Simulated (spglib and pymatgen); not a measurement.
Space group P-3m1 (No. 164); a = 3.795 Å, b = 3.795 Å, c = 6.782 Å, α = 90.00°, β = 90.00°, γ = 120.00°

```json
[
 {"atom": "Ca", "site": "1a", "symmetry": "-3m.", "x": "0.0000", "y": "0.0000", "z": "0.0000"},
 {"atom": "Mn", "site": "2d", "symmetry": "3m.", "x": "0.6667", "y": "0.3333", "z": "0.3833"},
 {"atom": "P", "site": "2d", "symmetry": "3m.", "x": "0.3333", "y": "0.6667", "z": "0.2820"}
]
```

Compute the powder pattern for neutron radiation (λ = 1.5401 Å).

Simulated powder pattern, neutron, λ = 1.5401 Å (kinematic, ideal powder, no thermal factors, coherent scattering alone; the 30 strongest lines at most, above 1 %, up to 2θ = 90°):

| 2θ (°) | d (Å) | I/Imax (%) | hkl |
|---|---|---|---|
| 13.04 | 6.782 | 32 | (0001) |
| 26.25 | 3.391 | 3.7 | (0002) |
| 27.10 | 3.286 | 3.7 | (1 0 -1 0) |
| 30.19 | 2.957 | 100 | (0 1 -1 1)+(1 0 -1 1) |
| 38.09 | 2.360 | 71 | (1 0 -1 2) |
| 39.83 | 2.261 | 2.1 | (0003) |
| 47.89 | 1.897 | 6.9 | (1 1 -2 0) |
| 48.84 | 1.862 | 4.8 | (1 0 -1 3)+(0 1 -1 3) |
| 49.85 | 1.827 | 15 | (1 1 -2 1) |
| 54.03 | 1.695 | 12 | (0004) |
| 55.43 | 1.656 | 5.8 | (1 1 -2 2) |
| 55.89 | 1.643 | 1.0 | (2 0 -2 0) |
| 57.66 | 1.597 | 32 | (2 0 -2 1)+(0 2 -2 1) |
| 61.47 | 1.507 | 5.2 | (1 0 -1 4)+(0 1 -1 4) |
| 62.77 | 1.479 | 31 | (0 2 -2 2) |
| 63.99 | 1.453 | 5.8 | (1 1 -2 3) |
| 69.19 | 1.356 | 2.5 | (0005) |
| 70.81 | 1.329 | 2.7 | (0 2 -2 3)+(2 0 -2 3) |
| 75.05 | 1.264 | 46 | (1 1 -2 4) |
| 75.79 | 1.254 | 19 | (0 1 -1 5)+(1 0 -1 5) |
| 76.63 | 1.242 | 1.3 | (2 1 -3 0) |
| 78.14 | 1.222 | 42 | (1 2 -3 1)+(2 1 -3 1) |
| 81.48 | 1.180 | 3.6 | (0 2 -2 4)+(2 0 -2 4) |
| 82.64 | 1.166 | 44 | (2 1 -3 2) |
| 88.52 | 1.103 | 11 | (1 1 -2 5) |
| 89.33 | 1.095 | 2.9 | (3 0 -3 0) |

Coordinates from mp-6953 of the Materials Project (computed, not measured). Worked out with spglib and pymatgen to 0.01 Å.
